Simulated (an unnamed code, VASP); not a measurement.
# SnTe2 in two plane-wave programs, part 2 of 2

One calculation is typed for both programs; each brings its own data sets. How far apart do they land? Of the first pair: The structure shown is the start of the unnamed-code relaxation below; VASP solves that cell, so the two are compared at the walk's first step.

VASP 6.6.1 and the unnamed code.

So far. Step 3 (VASP: single point, PBE, start cell, pair 1): The run ends at a pressure of 0.18 GPa, with forces up to 0.080 eV/Å.

### Step 6. VASP: single point, PBE, relaxed atoms in a fixed cell, pair 2

Level of this step: PBE; plane waves and PAW (Sn_d, Te) (VASP).

The same cell, functional, mesh and smearing now go to VASP, with its own data sets.

INCAR reads:

```
SYSTEM = SnTe2
PREC = Accurate
ENCUT = 400
EDIFF = 1E-06
NELM = 120
ISMEAR = 1
SIGMA = 0.2
LREAL = .FALSE.
ALGO = Normal
GGA = PE
NBANDS = 19
LORBIT = 11
LWAVE = .FALSE.
LCHARG = .FALSE.
ISIF = 2
LDIPOL = .TRUE.
IDIPOL = 3
DIPOL = 0.5 0.5 0.309
LVHAR = .TRUE.
LASPH = .TRUE.
GGA_COMPAT = .FALSE.
NELMDL = -8
KPAR = 2
```

POSCAR reads:

```
SnTe2
1.0
    3.7641606223      0.0000000000      0.0000000000
   -1.8820803111      3.2598587228      0.0000000000
    0.0000000000      0.0000000000     32.4109654800
Sn Te
1 2
Direct
    0.3333333333      0.6666666667      0.3085375537
    0.6666666666      0.3333333334      0.3753233458
    0.6666666666      0.3333333334      0.2417517616
```

KPOINTS reads:

```
Automatic mesh
0
Gamma
12 12 1
0 0 0
```

PAW data sets: Sn_d and Te (PBE family, release 64).

On the command line:

```bash
> mpirun -np 2 vasp_std
```

Numbers of over 12 decimals in the logs are rounded to 6 here.

Output:

```text
[... set-up lines as in an earlier step ...]
 entering main loop
       N       E                     dE             d eps       ncg     rms          rms(c)
DAV:   1     0.146870046176E+03    0.14687E+03   -0.91574E+03   874   0.824E+02
DAV:   2     0.382500248733E+01   -0.14305E+03   -0.13962E+03   950   0.200E+02
DAV:   3    -0.936132411039E+01   -0.13186E+02   -0.13085E+02   917   0.717E+01
DAV:   4    -0.983658382853E+01   -0.47526E+00   -0.47478E+00  1098   0.157E+01
[...]
DAV:  21    -0.979458394315E+01   -0.26391E-05   -0.17934E-08   649   0.602E-04    0.773E-04
DAV:  22    -0.979458702912E+01   -0.30860E-05   -0.87220E-08   672   0.908E-04    0.952E-04
DAV:  23    -0.979458763230E+01   -0.60319E-06   -0.37877E-09   636   0.292E-04
   1 F= -.97945876E+01 E0= -.97953933E+01  d E =0.241689E-02
```

From OUTCAR (step 6):

```text
  Total        0.4295806      0.4295806      0.0012302      0.0000000      0.0000000      0.0000000
  in kB        1.7305984      1.7305984      0.0049560      0.0000000      0.0000000      0.0000000
  external PRESSURE =       1.1553843 kB  Pullay stress =       0.0000000 kB

 POSITION                                       TOTAL-FORCE (eV/Angst)
 -----------------------------------------------------------------------------------
     -0.00000      2.17324     10.00000        -0.000000      0.000000     -0.000000
      1.88208      1.08662     12.16459         0.000000      0.000000      0.005342
      1.88208      1.08662      7.83541         0.000000     -0.000000     -0.005342
 -----------------------------------------------------------------------------------
    total drift:                                0.000000     -0.000000     -0.000196

  FREE ENERGIE OF THE ION-ELECTRON SYSTEM (eV)
  ---------------------------------------------------
  free  energy   TOTEN  =        -9.7945876323 eV

  energy  without entropy=       -9.7970045178  energy(sigma->0) =       -9.79539326

[... 2 parts as in an earlier step ...]

[... 1 further part left out ...]
[key lines of the parts left out:]
E-fermi :  -2.3239
```

The run ends at a pressure of 0.12 GPa, with forces up to 0.0053 eV/Å.

### Step 7. Side by side

What differs besides the data sets and the points named for the pairs above, as far as they apply: the data sets hold 46 valence electrons in the unnamed code (on its PAW soft_1 files) and 26 in VASP. Total energies have different zeros and are not compared.

The largest component of a force difference here is 5 meV/Å. Where the cell holds vacuum, a pressure given here is an average over it and none of the material.

### Step 8. The unnamed code: relaxation, PBE

The two programs are compared at the cell with which this relaxation starts, whose forces are those of its first step.

The structure compared here is the start of the unnamed-code relaxation; VASP solves that cell, so the two are compared at the walk's first step.

input.yaml reads:

```yaml
crystal:
  lattice:
    - [3.9162479202, 0.0, 0.0]
    - [-1.9581239601, 3.2927865887, 0.0]
    - [0.0, 0.0, 32.41096548]
  atoms:
    - { symbol: Sn, position: [0.3306952606, 0.6613905212, 0.3085375537] }
    - { symbol: Te, position: [0.667985703, 0.3359714061, 0.3743006078] }
    - { symbol: Te, position: [0.667985703, 0.3359714061, 0.2427744995] }
  periodic: [true, true, false]
kpoints:
  mp_grid: { grid: [12, 12, 1] }
hamiltonian:
  xc: pbe
  pseudopotentials: { kind: paw, paw: { folder: soft_1 } }
scf:
  occupations: { method: methfessel_paxton, width: 0.2 }
output:
  forces: true
  stress: true
  eigenvalues: true
relax:
  adjacent_minimum: "off"
  f_tol: 0.001
  max_steps: 60
```

On the command line:

```bash
> dft run input.yaml --threads 4 --pin off --max-ram 16384MiB --backend cpu --events-out ev --progress --plain --runs-dir out
```

Output:

```text
[...]
Crystal: 3 atoms, lattice volume = 417.951 Å³
Basis set: ecut = 420 eV, 8221 PW (Γ), exchange–correlation on 54×54×450 points (8 copies of the dense FFT grid, shifted against one another)
Bands: 28, of which v1, the nominal top of the filled ones, is band 23 counted from 1 (22 counted from 0)
Symmetry: 4 space group operations
[...]
--- Relaxed structure (4 steps of the walk, 4 accepted, 0 SCFs on fresh bases) ---
  F+E_penalty+E_count = -19984.06353101 eV   max|allowed force component| = 3.699e-4 eV/Å
  cell:  # Å, volume = 417.9513 Å³
    - [3.9162479202, 0.0, 0.0]
    - [-1.9581239601, 3.2927865887, 0.0]
    - [0.0, 0.0, 32.41096548]
  atoms:
    - { symbol: Sn, position: [0.329905, 0.659811, 0.308538] }
    - { symbol: Te, position: [0.668381, 0.336761, 0.373943] }
    - { symbol: Te, position: [0.668381, 0.336761, 0.243132] }
[key lines of the parts left out:]
SCF converged after 4 iterations
Free energy (F): -19984.063531 eV
Fermi energy:    -5.177186 eV
P = ½ c Tr σ = -0.5712 N/m
```

Wall time 52 s (4 threads of Arm Neoverse V1, shared host); peak memory 0.94 GiB.

### Step 9. VASP: single point, PBE, start cell, pair 3

The same cell, functional, mesh and smearing now go to VASP, with its own data sets.

INCAR is that of step 6.

POSCAR reads:

```
SnTe2
1.0
    3.9162479202      0.0000000000      0.0000000000
   -1.9581239601      3.2927865887      0.0000000000
    0.0000000000      0.0000000000     32.4109654800
Sn Te
1 2
Direct
    0.3306952852      0.6613905704      0.3085375536
    0.6679856818      0.3359713635      0.3743006054
    0.6679856818      0.3359713635      0.2427745019
```

KPOINTS is that of step 6.

On the command line:

```bash
> mpirun -np 2 vasp_std
```

Output:

```text
[... set-up lines as in an earlier step ...]
 entering main loop
       N       E                     dE             d eps       ncg     rms          rms(c)
DAV:   1     0.148509580186E+03    0.14851E+03   -0.90849E+03  1978   0.819E+02
DAV:   2     0.388622185270E+01   -0.14462E+03   -0.14136E+03  2214   0.199E+02
DAV:   3    -0.937709457643E+01   -0.13263E+02   -0.13169E+02  2040   0.713E+01
DAV:   4    -0.983491650619E+01   -0.45782E+00   -0.45731E+00  2438   0.153E+01
[...]
DAV:  21    -0.979302612245E+01   -0.52719E-05   -0.96452E-08  1529   0.113E-03    0.110E-03
DAV:  22    -0.979302830442E+01   -0.21820E-05   -0.28982E-08  1504   0.585E-04    0.560E-04
DAV:  23    -0.979302927250E+01   -0.96808E-06   -0.16089E-08  1441   0.395E-04
   1 F= -.97930293E+01 E0= -.97935547E+01  d E =0.157632E-02
```

From OUTCAR (step 9):

```text
  Total       -0.4979270     -0.6732613     -0.1873666      0.0000000      0.0000000      0.0000000
  in kB       -1.9087566     -2.5808842     -0.7182521      0.0000000      0.0000000      0.0000000
  external PRESSURE =      -1.7359643 kB  Pullay stress =       0.0000000 kB

 POSITION                                       TOTAL-FORCE (eV/Angst)
 -----------------------------------------------------------------------------------
      0.00000      2.17782     10.00000         0.000000     -0.017718      0.000000
      1.95812      1.10628     12.13144        -0.000000      0.008859     -0.038585
      1.95812      1.10628      7.86856        -0.000000      0.008859      0.038585
 -----------------------------------------------------------------------------------
    total drift:                               -0.000000      0.000116     -0.000272

  FREE ENERGIE OF THE ION-ELECTRON SYSTEM (eV)
  ---------------------------------------------------
  free  energy   TOTEN  =        -9.7930292725 eV

  energy  without entropy=       -9.7946055957  energy(sigma->0) =       -9.79355471

[... 3 further parts left out ...]
[key lines of the parts left out:]
E-fermi :  -2.6522
```

The run ends at a pressure of -0.17 GPa, with forces up to 0.040 eV/Å.

### Step 10. Differences

What differs besides the data sets and the points named for the pairs above, as far as they apply: the data sets hold 46 valence electrons in the unnamed code (on its PAW soft_1 files) and 26 in VASP. Total energies have different zeros and are not compared.

The largest component of a force difference here is 4 meV/Å. Where the cell holds vacuum, a pressure given here is an average over it and none of the material.

### Step 11. What came out

| Property | Result |
| --- | --- |
| r.m.s. force difference (single point, PBE, start cell, pair 1) | 2.7 meV/Å |
| r.m.s. force difference (single point, PBE, relaxed atoms in a fixed cell, pair 2) | 2.5 meV/Å |
| r.m.s. force difference (single point, PBE, start cell, pair 3) | 1.9 meV/Å |

What this shows: The r.m.s. force difference is 2.7 meV/Å (single point, PBE, start cell, pair 1), within the 12 meV/Å picked in this series as the mark of a large difference. The data sets hold unlike numbers of valence electrons (46 in the unnamed code and 26 in VASP), so part of the differences may come from the potentials. 11 further pairs of this series are not shown here. Such differences can come from data sets, numerical settings and the points named under the comparisons, not from the functional's error against experiment.

[Lines on the potential files, build, host, timing and source positions are cut from VASP's logs without a mark.]

[Logs are printed without paths, hosts, clocks, repeated set-up lines and the standing remarks that a program may print on its own settings, such as how far it seeks lower states.]

[Hosts, paths, dates, database ids (printed as entryN), source tags and the programs' standing remarks are cut or masked in the printed files.]

[VASP runs that did not converge can be left out without a line of their own.]
